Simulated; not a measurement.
# LiSnBr3 in Imma, a phase reached by a soft mode: a soft mode frozen in, part 2 of 3

Aim: this structure of LiSnBr3 in Imma, a phase reached by a soft mode is to be tested for unstable modes, and one is followed downhill.

DFT PBEsol, scalar-relativistic, plane waves, PAW; PAW set soft_1.

So far. Step 4 (The mode frozen in, largest atomic shift 0.08 Å): The run ends at a pressure of 0.07 GPa, with forces up to 0.022 eV/Å.

The structure was built from a prototype and need not be the compound's stable phase.

**5. Energy along the mode, all amplitudes (two of the runs are shown above)**

An imaginary frequency means negative curvature, so the energy should fall and then rise again as anharmonic terms take over.

Numbers from this step:

| Item | Value |
| --- | --- |
| depth at the lowest point sampled | 0.234 meV/atom |
| largest atomic shift at that point | 0.08 Å |

The energy from the parent by largest atomic shift:

| largest atomic shift (Å) | energy from the parent (meV/atom) |
| --- | --- |
| 0.0000 | 0 |
| 0.0400 | -0.085 |
| 0.0800 | -0.234 |
| 0.1400 | 0.143 |
| 0.2200 | 4.68 |

Displacement at unit largest shift by atom:

| atom | x (Å) | y (Å) | z (Å) | size |
| --- | --- | --- | --- | --- |
| Li1 | 0.00 | 0.23 | 0.00 | 0.23 |
| Li2 | 0.00 | 0.23 | 0.00 | 0.23 |
| Sn3 | 0.00 | 0.35 | 0.04 | 0.35 |
| Sn4 | 0.00 | 0.35 | -0.04 | 0.35 |
| Br5 | 0.00 | 0.23 | 0.00 | 0.23 |
| Br6 | 0.00 | 0.23 | 0.00 | 0.23 |
| Br7 | 0.00 | 0.23 | 0.00 | 0.23 |
| Br8 | 0.00 | 0.23 | 0.00 | 0.23 |
| Br9 | 0.00 | -1.00 | 0.00 | 1.00 |
| Br10 | 0.00 | -1.00 | 0.00 | 1.00 |

The lowest of the steps tried is at 0.08 Å, 0.234 meV/atom below the parent; the bottom of the well need not coincide with a step.

**6. Relaxing from the distorted cell**

Starting from the lowest point found, all atoms and the cell are let go, so that strain and other modes of the same symmetry can join in.

Input file input.yaml:

```yaml
crystal:
  lattice:
    - [-3.7628911195, 5.6507495882, 4.2082358294]
    - [3.7628911195, -5.6507495882, 4.2082358294]
    - [3.7628911195, 5.6507495882, -4.2082358294]
  atoms:
    - { symbol: Li, position: [0.4906591076, 0.7390574994, 0.7516016081] }
    - { symbol: Li, position: [0.5125441087, 0.2609425006, 0.2516016081] }
    - { symbol: Sn, position: [0.0028050677, 0.5003521267, 0.502452941] }
    - { symbol: Sn, position: [0.5021008143, 0.4996478733, 0.002452941] }
    - { symbol: Br, position: [0.6721436423, 0.5, 0.6721436423] }
    - { symbol: Br, position: [0.3311517272, 0.5, 0.3311517272] }
    - { symbol: Br, position: [0.3311517272, 0.0, 0.8311517272] }
    - { symbol: Br, position: [0.6721436423, 0.0, 0.1721436423] }
    - { symbol: Br, position: [0.8200461719, 0.5771248788, 0.2429212931] }
    - { symbol: Br, position: [0.1657964143, 0.4228751212, 0.7429212931] }
kpoints:
  mp_grid: { grid: [4, 4, 4] }
hamiltonian:
  xc: pbesol
  pseudopotentials: { kind: paw, paw: { folder: soft_1 }, xc_functional: pbe }
scf:
  occupations: { method: fixed }
output:
  forces: true
  stress: true
  eigenvalues: true
relax:
  adjacent_minimum: "off"
  f_tol: 0.002
  max_steps: 120
  cell: { stress_tol: 0.03 }
```

Run with:

```sh
> dft run input.yaml --threads 4 --pin off --max-ram 16384MiB --backend cpu --events-out ev --progress --plain --runs-dir out
```

Numbers of over 12 decimals in the logs are rounded to 6 here.

What it wrote:

```text
[...]
Crystal: 10 atoms, lattice volume = 357.921 Å³
Basis set: ecut = 420 eV, 6973 PW (Γ), exchange–correlation on 108×108×108 points (8 copies of the dense FFT grid, shifted against one another)
Bands: 48, of which v1, the nominal top of the filled ones, is band 38 counted from 1 (37 counted from 0)
Symmetry: 4 space group operations
[...]
k-points: 18 of 64 (time reversal used)
[...]
SCF iter   1: F=—  HF=-28735.884916 eV  |F-HF|=—  |Δ(HF+E_count)|=         —  Δρ=2.40e-2  dr2=3.54e0  ethr=3.10e-3  ⟨swp⟩=5.0  Hψ=3245  notcnv=0  defer=126
[...]
SCF iter   9: F=-28734.592528 eV  HF=-28734.592528 eV  |F-HF|=2.50e-8  |Δ(HF+E_count)|=   4.66e-7  Δρ=1.44e-6  dr2=1.39e-8  ethr=1.32e-10  ⟨swp⟩=18.6  Hψ=5112  notcnv=0
SCF 1 converged in 9 iterations: F = -28734.592528 eV  dr2 = 1.39e-8
[...]
relax step   1: F+E_penalty+E_count = -28734.59252806 eV  Δ(F+E_penalty+E_count) = +0.000e0 eV  max|allowed force component| = 1.975e-2 eV/Å  Δτ_max = 0.0000 Å  P = +0.071 GPa  Ω = 357.921 Å³  (9 SCF iters, dr2 threshold 1.00e-7 eV, accepted)
Crystal: 10 atoms, lattice volume = 359.104 Å³
Basis set: ecut = 420 eV, 6989 PW (Γ), exchange–correlation on 108×108×108 points (8 copies of the dense FFT grid, shifted against one another)
[...]
iter 1 solved again at ethr=3.48e-6 eV; its pass at ethr=3.10e-3 eV (dr2=2.64e-3 eV) is discarded
[...]
SCF iter   6: F=-28734.593759 eV  HF=-28734.593759 eV  |F-HF|=2.16e-8  |Δ(HF+E_count)|=   3.21e-7  Δρ=2.12e-6  dr2=3.50e-8  ethr=9.26e-11  ⟨swp⟩=14.5  Hψ=5173  notcnv=0
SCF 2 converged in 6 iterations: F = -28734.593759 eV  dr2 = 3.50e-8
relax step   2: F+E_penalty+E_count = -28734.59375926 eV  Δ(F+E_penalty+E_count) = -1.231e-3 eV  max|allowed force component| = 3.156e-2 eV/Å  Δτ_max = 0.0219 Å  P = -0.049 GPa  Ω = 359.104 Å³  energy of the carried Pulay correction = -4.983e-5 eV  (6 SCF iters, dr2 threshold 7.03e-8 eV, accepted)
Crystal: 10 atoms, lattice volume = 358.727 Å³
[...]
SCF iter   5: F=-28734.594192 eV  HF=-28734.594191 eV  |F-HF|=2.59e-8  |Δ(HF+E_count)|=   1.11e-7  Δρ=1.99e-6  dr2=3.18e-8  ethr=8.19e-11  ⟨swp⟩=13.0  Hψ=4943  notcnv=0
SCF 3 converged in 5 iterations: F = -28734.594192 eV  dr2 = 3.18e-8
[...]
relax step   3: F+E_penalty+E_count = -28734.59419151 eV  Δ(F+E_penalty+E_count) = -4.322e-4 eV  max|allowed force component| = 2.756e-2 eV/Å  Δτ_max = 0.0064 Å  P = -0.017 GPa  Ω = 358.727 Å³  energy of the carried Pulay correction = -3.395e-5 eV  (5 SCF iters, dr2 threshold 6.22e-8 eV, accepted)
[...]
relax step   4: F+E_penalty+E_count = -28734.59524917 eV  Δ(F+E_penalty+E_count) = -1.058e-3 eV  max|allowed force component| = 2.395e-2 eV/Å  Δτ_max = 0.0239 Å  P = +0.045 GPa  Ω = 358.094 Å³  energy of the carried Pulay correction = -7.282e-6 eV  (6 SCF iters, dr2 threshold 4.75e-8 eV, accepted)
[...]
relax step   5: F+E_penalty+E_count = -28734.59644333 eV  Δ(F+E_penalty+E_count) = -1.194e-3 eV  max|allowed force component| = 2.677e-2 eV/Å  Δτ_max = 0.0470 Å  P = -0.056 GPa  Ω = 359.840 Å³  energy of the carried Pulay correction = -8.076e-5 eV  (6 SCF iters, dr2 threshold 3.59e-8 eV, accepted)
[...]
relax step   6: F+E_penalty+E_count = -28734.59701564 eV  Δ(F+E_penalty+E_count) = -5.723e-4 eV  max|allowed force component| = 4.071e-3 eV/Å  Δτ_max = 0.0087 Å  P = +0.000 GPa  Ω = 359.494 Å³  energy of the carried Pulay correction = -6.623e-5 eV  (5 SCF iters, dr2 threshold 4.48e-8 eV, accepted)
[...]
relax step   7: F+E_penalty+E_count = -28734.59703997 eV  Δ(F+E_penalty+E_count) = -2.433e-5 eV  max|allowed force component| = 1.578e-3 eV/Å  Δτ_max = 0.0025 Å  P = +0.000 GPa  Ω = 359.415 Å³  energy of the carried Pulay correction = -6.293e-5 eV  (6 SCF iters, dr2 threshold 1.04e-9 eV, accepted)
[...]
SCF iter   1: F=—  HF=-28734.596902 eV  |F-HF|=—  |Δ(HF+E_count)|=         —  Δρ=1.75e-5  dr2=4.31e-8  ethr=2.73e-7  ⟨swp⟩=3.1  Hψ=5378  notcnv=0  defer=144
eigensolver tolerance schedule: the retry pair's looser diagonalisation over-reported the residual by 4814.66 of it (diagonalisation noise at 0.74 of the residual, at the tolerance the schedule requests for it); recorded, not acted on — ethr = c·dr2/N_el stays at c = 1.0e-1
[...]
SCF iter   2: F=—  HF=-28734.597079 eV  |F-HF|=—  |Δ(HF+E_count)|=   1.76e-4  Δρ=8.85e-6  dr2=1.09e-8  ethr=5.67e-11  ⟨swp⟩=3.2  Hψ=1950  notcnv=0  defer=142
[...]
SCF iter   5: F=-28734.597106 eV  HF=-28734.597106 eV  |F-HF|=1.46e-11  |Δ(HF+E_count)|=   1.34e-9  Δρ=3.03e-8  dr2=5.07e-12  ethr=1.00e-12  ⟨swp⟩=18.8  Hψ=5435  notcnv=0
SCF 8 converged in 5 iterations: F = -28734.597106 eV  dr2 = 5.07e-12
relax step   8: F+E_penalty+E_count = -28734.59710616 eV  Δ(F+E_penalty+E_count) = -6.619e-5 eV  max|allowed force component| = 1.588e-3 eV/Å  Δτ_max = 0.0000 Å  P = +0.000 GPa  Ω = 359.415 Å³  stress off target by 4.90e-3 GPa  SCF on the basis re-selected at this cell (its energy is not comparable with the rows above)  (5 SCF iters)
basis re-selected at this cell: Δ(F+E_penalty+E_count) = -6.619e-5 eV, ΔP = +0.000 GPa vs the last step (what re-selecting the basis moved, of the pressure what is left beyond the Pulay correction that the steps carried, after the strain that the cell walked since its last selection, with what the two solves' SCF thresholds leave and, on support functions, any second-order correction that the steps lacked; it is no m [...]
SCF converged after 5 iterations
Free energy (F): -28734.597106 eV
[...]
Internal energy: -28734.597106 eV  (E = F + TS)
E sigma→0 (E₀):  -28734.597106 eV
Fermi energy:    2.050642 eV
[...]
--- Forces (eV/Å), atoms counted from 1 ---
  atom   1  Li     0.00000000    -0.00086526     0.00040046
  atom   2  Li     0.00000000    -0.00086526    -0.00040046
  atom   3  Sn     0.00000000     0.00095622    -0.00048470
  atom   4  Sn     0.00000000     0.00095622     0.00048470
  atom   5  Br     0.00000000    -0.00121155     0.00000000
  atom   6  Br     0.00000000     0.00158809    -0.00000000
  atom   7  Br     0.00000000     0.00158809     0.00000000
  atom   8  Br     0.00000000    -0.00121155     0.00000000
  atom   9  Br     0.00000000    -0.00046725    -0.00000199
  atom  10  Br     0.00000000    -0.00046725     0.00000199
  max |Σ_I F_I| component: 4.98e-7 eV/Å
--- Stress (GPa, compression-positive) ---
       -0.000270       0.000000       0.000000
        0.000000      -0.003408      -0.000000
        0.000000      -0.000000       0.004901
  P = ⅓ Tr σ = 0.0004 GPa (0.004 kbar)
--- Band table (eV; the first three rows and the last of 18) ---
  k-point 0: bands = [... 34 lower, 0.2441, 0.3875, 0.4959, 2.0506, 3.4921, 3.8139, 3.8870, 5.8743, ... 6 higher]
  k-point 1: bands = [... 34 lower, 0.1551, 0.2247, 0.5583, 1.5854, 4.1717, 4.1731, 4.4017, 5.5459, ... 6 higher]
  k-point 2: bands = [... 34 lower, 0.1760, 0.1760, 0.9197, 0.9197, 4.8902, 4.8902, 5.2503, 5.2503, ... 6 higher]
  k-point 17: bands = [... 34 lower, 0.3588, 0.4187, 1.0680, 1.1625, 3.9278, 4.0797, 4.2611, 5.9234, ... 6 higher]
--- Relaxed structure (7 steps of the walk, 7 accepted, 1 SCFs on fresh bases) ---
  F+E_penalty+E_count = -28734.59710616 eV   max|allowed force component| = 1.588e-3 eV/Å   (the final SCF, on the basis selected at the relaxed cell)
  cell:  # Å, volume = 359.4155 Å³
    - [-3.765908, 5.709439, 4.179012]
    - [3.765908, -5.709439, 4.179012]
    - [3.765908, 5.709439, -4.179012]
  atoms:
    - { symbol: Li, position: [0.491133, 0.736872, 0.754260] }
    - { symbol: Li, position: [0.517388, 0.263128, 0.254260] }
    - { symbol: Sn, position: [0.00570747, 0.502960, 0.502748] }
    - { symbol: Sn, position: [0.499788, 0.497040, 0.00274789] }
    - { symbol: Br, position: [0.672742, 0.5, 0.672742] }
    - { symbol: Br, position: [0.336210, 0.5, 0.336210] }
    - { symbol: Br, position: [0.336210, 2.7755575615628914e-17, 0.836210] }
    - { symbol: Br, position: [0.672742, 0.0, 0.172742] }
    - { symbol: Br, position: [0.815884, 0.581574, 0.234311] }
    - { symbol: Br, position: [0.152737, 0.418426, 0.734311] }
```

The job ended after 50 s (4 threads of Arm Neoverse V2, shared host; peak memory 0.89 GiB).

Relaxation path:

| step | energy less that of the first step (eV) | largest force component (eV/Å) | pressure (GPa) | volume (Å³) |
| --- | --- | --- | --- | --- |
| 1 | 0.0000 | 0.0198 | 0.07 | 357.92 |
| 2 | -0.0012 | 0.0316 | -0.05 | 359.10 |
| 3 | -0.0017 | 0.0276 | -0.02 | 358.73 |
| 4 | -0.0027 | 0.0239 | 0.05 | 358.09 |
| 5 | -0.0039 | 0.0268 | -0.06 | 359.84 |
| 6 | -0.0045 | 0.0041 | 0.00 | 359.49 |
| 7 | -0.0045 | 0.0016 | 0.00 | 359.42 |
| 8* | -0.0046 | 0.0016 | 0.00 | 359.42 |

Relaxation steps marked * repeat the geometry before them on a plane-wave basis chosen anew for their cell, so energy and pressure can jump there.

The run keeps the 4 symmetry operations that it works with, so distortions that break them were not tested.

| conventional cell, symmetrised | before | after | change |
| --- | --- | --- | --- |
| a (Å) | 7.526 | 7.532 | +0.1 % |
| b (Å) | 8.416 | 8.358 | -0.7 % |
| c (Å) | 11.301 | 11.419 | +1.0 % |
| volume (Å³/atom) | 35.79 | 35.94 | +0.4 % |

The atoms that moved most (Å, as changes of fractional coordinates times the final cell):

| atom | dx | dy | dz | length |
| --- | --- | --- | --- | --- |
| Br9 | 0.000 | -0.098 | 0.037 | 0.105 |
| Br10 | 0.000 | -0.098 | -0.037 | 0.105 |
| Br6 | 0.000 | 0.058 | 0.000 | 0.058 |
| Br7 | 0.000 | 0.058 | 0.000 | 0.058 |
| Li1 | 0.000 | 0.030 | -0.018 | 0.035 |
| Li2 | 0.000 | 0.030 | 0.018 | 0.035 |
| Sn4 | 0.000 | 0.003 | -0.022 | 0.022 |
| Sn3 | 0.000 | 0.003 | 0.022 | 0.022 |

Numbers from this step:

| Quantity | Value |
| --- | --- |
| pressure | 4.08e-4 GPa |
| gap on the k-mesh | 1.441 eV |
| volume per atom | 35.94 Å³ |

The distorted start has space group Ima2; the relaxation ends in Ima2.

**7. The new phase in its own primitive cell**

The relaxed structure is symmetrised, reduced to its primitive cell and relaxed tightly, as its phonons need.

Input file input.yaml:

```yaml
crystal:
  lattice:
    - [-3.7659080628, 4.179012326, 5.7094388896]
    - [3.7659080628, -4.179012326, 5.7094388896]
    - [3.7659080628, 4.179012326, -5.7094388896]
  atoms:
    - { symbol: Li, position: [0.5088674856, 0.2457396818, 0.7631278038] }
    - { symbol: Li, position: [0.482611878, 0.7457396818, 0.2368721962] }
    - { symbol: Sn, position: [0.9942925339, 0.4972521064, 0.9970404275] }
    - { symbol: Sn, position: [0.5002116789, 0.9972521064, 0.0029595725] }
    - { symbol: Br, position: [0.3272581167, 0.3272581167, 0.0] }
    - { symbol: Br, position: [0.6637895914, 0.6637895914, 0.0] }
    - { symbol: Br, position: [0.6637895914, 0.1637895914, 0.5] }
    - { symbol: Br, position: [0.3272581167, 0.8272581167, 0.5] }
    - { symbol: Br, position: [0.1841155877, 0.7656892919, 0.9184262958] }
    - { symbol: Br, position: [0.8472629961, 0.2656892919, 0.0815737042] }
kpoints:
  mp_grid: { grid: [4, 4, 4] }
hamiltonian:
  xc: pbesol
  pseudopotentials: { kind: paw, paw: { folder: soft_1 }, xc_functional: pbe }
scf:
  occupations: { method: fixed }
output:
  forces: true
  stress: true
  eigenvalues: true
relax:
  adjacent_minimum: "off"
  f_tol: 0.001
  max_steps: 60
  cell: { stress_tol: 0.01 }
```

What it wrote:

```text
[...]
Crystal: 10 atoms, lattice volume = 359.415 Å³
Basis set: ecut = 420 eV, 7027 PW (Γ), exchange–correlation on 108×108×108 points (8 copies of the dense FFT grid, shifted against one another)
Bands: 48, of which v1, the nominal top of the filled ones, is band 38 counted from 1 (37 counted from 0)
Symmetry: 4 space group operations
[...]
- { symbol: Sn, position: [0.994298, 0.497209, 0.997089] }
    - { symbol: Sn, position: [0.500121, 0.997209, 0.00291139] }
    - { symbol: Br, position: [0.327322, 0.327322, 0] }
    - { symbol: Br, position: [0.663753, 0.663753, 0] }
    - { symbol: Br, position: [0.663753, 0.163753, 0.500000] }
    - { symbol: Br, position: [0.327322, 0.827322, 0.500000] }
    - { symbol: Br, position: [0.184081, 0.765659, 0.918423] }
    - { symbol: Br, position: [0.847236, 0.265659, 0.081577] }
[key lines of the parts left out:]
SCF converged after 6 iterations
Free energy (F): -28734.597109 eV
Fermi energy:    2.049099 eV
P = ⅓ Tr σ = -0.0002 GPa (-0.002 kbar)
```

Run time: 25 s. Hardware: 4 threads; peak memory 0.89 GiB; 98 s of CPU time.

Little changed from the start: no atom moved by 0.005 Å and no cell edge by 0.1 %.

Numbers from this step:

```
pressure           : -1.73e-4 GPa
gap on the k-mesh  : 1.443 eV
direct gap on mesh : 1.443 eV
```

The largest force component left is 0.39 meV/Å and the pressure is 0.000 GPa, within the tolerances set. The cell now holds 35.94 Å³/atom.

[end of part 2 of 3]

[Logs are printed without paths, hosts, clocks, repeated set-up lines and the standing remarks that a program may print on its own settings, such as how far it seeks lower states.]

[Hosts, paths, dates, database ids (printed as entryN), source tags and the programs' standing remarks are cut or masked in the printed files.]
